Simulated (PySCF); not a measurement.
Gas-phase reaction: HCOOH + 2 C3H8 = CO2 + 6 CH3

Computed with PySCF (xtb for GFN2) and rigid-rotor harmonic-oscillator thermochemistry at 1 bar. Table values come from the NASA 1993 polynomials. † marks an energy on the PBE0/def2-TZVP geometry and frequencies; other levels use their own. Open shells (unrestricted): CH3 (multiplicity 2); the rest are closed-shell singlets. GFN2 has no spin-polarisation term.

GFN2-xTB gives ΔH°(298 K) = 1473.3 kJ.

**Question.** What does PBE0/def2-QZVP† give, and where does the table lie?

**Answer.** PBE0/def2-QZVP†: 1047.8 kJ. Table: 1075.8 kJ.
